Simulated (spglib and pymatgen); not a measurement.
An unreduced description of a crystal follows.

```
GdTiO3
1.0
   -5.70620     7.74672     5.41193
   -5.70620    -7.74672     0.00000
    0.00000     7.74672     5.41193
Gd O Ti
4 12 4
Direct
  0.78903   0.09022   0.61232
  0.11407   0.62694   0.32400
  0.75231   0.62694   0.18576
  0.15079   0.09022   0.75056
  0.39885   0.11129   0.32619
  0.06394   0.21385   0.46104
  0.79361   0.71653   0.93143
  0.49883   0.11129   0.72621
  0.62862   0.21385   0.39636
  0.10949   0.00063   0.00489
  0.40427   0.60587   0.21011
  0.50425   0.60587   0.61013
  0.27448   0.50331   0.53996
  0.89359   0.71653   0.33145
  0.83916   0.50331   0.47528
  0.00951   0.00063   0.60487
  0.95155   0.85858   0.96816
  0.45155   0.35858   0.46816
  0.45155   0.85858   0.96816
  0.95155   0.35858   0.46816
```

Q: What is the symmetry of this crystal? Give space group, standard cell and sites.

A: Orthorhombic, point group mmm, Pearson symbol oP20; the primitive cell holds 20 atoms. Sites, in one of the equivalent choices of origin:

Space group Pnma (No. 62); a = 5.706 Å, b = 7.747 Å, c = 5.412 Å, α = β = γ = 90.00°

| atom | site | symmetry | x | y | z |
|---|---|---|---|---|---|
| Gd | 4c | .m. | 0.0691 | 0.2500 | 0.9816 |
| Ti | 4b | -1 | 0.0000 | 0.0000 | 0.5000 |
| O | 4c | .m. | 0.4677 | 0.2500 | 0.1053 |
| O | 8d | 1 | 0.2000 | 0.5526 | 0.1947 |

Structure: Materials Project mp-510278, relaxed with DFT. Worked out with spglib and pymatgen to 0.01 Å.
